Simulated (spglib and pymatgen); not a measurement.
**LaIr2 in Fd-3m**

Space group Fd-3m, origin choice 1 (No. 227); a = b = c = 7.7095 Å, α = β = γ = 90.00°

```json
[
 {"atom": "La", "site": "8b", "symmetry": "-43m", "x": "0.5000", "y": "0.5000", "z": "0.5000"},
 {"atom": "Ir", "site": "16c", "symmetry": ".-3m", "x": "0.1250", "y": "0.1250", "z": "0.1250"}
]
```

Question: Describe the stacking of atomic layers parallel to (001) and the surface mesh of an ideal cut.

Answer: Surface mesh 5.451 Å × 5.451 Å, angle 90.0°, area 29.72 Å². The stacking repeats (up to a lateral shift) every 3.855 Å. Layers (atoms within 0.1 Å grouped), per mesh:

```json
[
 {"layer": "1", "height (Å)": "0.00", "atoms": "La", "gap to next (Å)": "0.96"},
 {"layer": "2", "height (Å)": "0.96", "atoms": "Ir2", "gap to next (Å)": "0.96"},
 {"layer": "3", "height (Å)": "1.93", "atoms": "La", "gap to next (Å)": "0.96"},
 {"layer": "4", "height (Å)": "2.89", "atoms": "Ir2", "gap to next (Å)": "0.96"}
]
```

The structure is the DFT-relaxed one (GGA, GGA+U or r2SCAN) of Materials Project entry mp-1463. (spglib and pymatgen; tolerance 0.01 Å.)
